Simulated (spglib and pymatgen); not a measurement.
**Ba(YS2)2 structure problem**

Input:

```xyz
28
Lattice="12.3021 0.0000 0.0000 0.0000 4.0520 0.0000 0.0000 0.0000 14.5631" Properties=species:S:1:pos:R:3 pbc="T T T"
Ba     3.1696     1.0130     4.9265
Ba     9.1324     3.0390     9.6365
Ba     2.9814     3.0390    12.2081
Ba     9.3207     1.0130     2.3550
Y      5.1821     1.0130     8.7629
Y      7.1200     3.0390     5.8002
Y      0.9689     3.0390     1.4814
Y     11.3332     1.0130    13.0817
Y      5.3250     1.0130     1.5843
Y      6.9771     3.0390    12.9788
Y      0.8261     3.0390     8.8659
Y     11.4760     1.0130     5.6972
S      3.6014     3.0390     2.3747
S      8.7006     1.0130    12.1884
S      2.5496     1.0130     9.6562
S      9.7525     3.0390     4.9069
S      4.6277     3.0390     6.9479
S      7.6744     1.0130     7.6152
S      1.5234     1.0130    14.2294
S     10.7787     3.0390     0.3336
S      5.1568     1.0130    13.4457
S      7.1453     3.0390     1.1174
S      0.9943     3.0390     6.1641
S     11.3078     1.0130     8.3990
S      0.2743     1.0130     3.1589
S     12.0277     3.0390    11.4042
S      5.8767     3.0390    10.4404
S      6.4254     1.0130     4.1227
```

Q: What is the symmetry of this crystal? Give space group, standard cell and sites.

A: Orthorhombic, point group mmm, Pearson symbol oP28; the primitive cell holds 28 atoms. Sites, in one of the equivalent choices of origin:

Space group Pnma (No. 62); a = 12.302 Å, b = 4.052 Å, c = 14.563 Å, α = 90.00°, β = 90.00°, γ = 90.00°

```json
[
 {"atom": "Ba", "site": "4c", "symmetry": ".m.", "x": "0.2576", "y": "0.2500", "z": "0.3383"},
 {"atom": "Y", "site": "4c", "symmetry": ".m.", "x": "0.0788", "y": "0.7500", "z": "0.1017"},
 {"atom": "Y", "site": "4c", "symmetry": ".m.", "x": "0.4328", "y": "0.2500", "z": "0.1088"},
 {"atom": "S", "site": "4c", "symmetry": ".m.", "x": "0.2072", "y": "0.2500", "z": "0.6631"},
 {"atom": "S", "site": "4c", "symmetry": ".m.", "x": "0.1238", "y": "0.2500", "z": "0.9771"},
 {"atom": "S", "site": "4c", "symmetry": ".m.", "x": "0.0808", "y": "0.7500", "z": "0.4233"},
 {"atom": "S", "site": "4c", "symmetry": ".m.", "x": "0.0223", "y": "0.2500", "z": "0.2169"}
]
```

Structure: Materials Project mp-29036, relaxed with DFT. (spglib and pymatgen; tolerance 0.01 Å.)
